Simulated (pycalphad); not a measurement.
An equivalent pycalphad script:

```python
from pycalphad import Database, equilibrium, calculate, variables as v
import numpy as np
db = Database('COST507.tdb')
comps = ['TI', 'TA', 'VA']
phases = ['BCC_A2', 'HCP_A3', 'LIQUID']
eq = equilibrium(db, comps, phases, {v.X('TA'): 0.809, v.T: np.arange(3500, 499, -100), v.P: 101325, v.N: 1}, output=['HM', 'SM'])
```

All values are pycalphad results on the COST 507 light-alloy database (1999) (1 atm), not direct measurements. These are 1990s assessments: newer ones move some temperatures and phases. Amounts are mole fractions of atoms. Kinetics are ignored, which matters at the lower temperatures.

Results at three of the temperatures:

```
T = 3400.00 K, P = 101325 Pa, N = 1 mol of atoms
G = -299505 J/mol, H = 135715 J/mol, S = 128.01 J/(mol K)  (SER reference)
chemical potentials (J/mol): Ti -331197, Ta -292023
phase             fraction      x(Ti)      x(Ta)
LIQUID              1.0000     0.1910     0.8090
```

```
T = 2400.00 K, P = 101325 Pa, N = 1 mol of atoms
G = -183439 J/mol, H = 65179 J/mol, S = 103.59 J/(mol K)  (SER reference)
chemical potentials (J/mol): Ti -189506, Ta -182007
phase             fraction      x(Ti)      x(Ta)
BCC_A2              1.0000     0.1910     0.8090
```

```
T = 2000.00 K, P = 101325 Pa, N = 1 mol of atoms
G = -143215 J/mol, H = 51642 J/mol, S = 97.43 J/(mol K)  (SER reference)
chemical potentials (J/mol): Ti -145729, Ta -142621
phase             fraction      x(Ti)      x(Ta)
BCC_A2              1.0000     0.1910     0.8090
```

Changes of the phase set, refined by bisection:

| T (K) | phases above | phases below |
|---|---|---|
| 2985.1 | liquid | bcc + liquid |
| 2763.0 | bcc + liquid | bcc |
| 701.7 | bcc | bcc + hcp |

BCC_A2 is bcc.
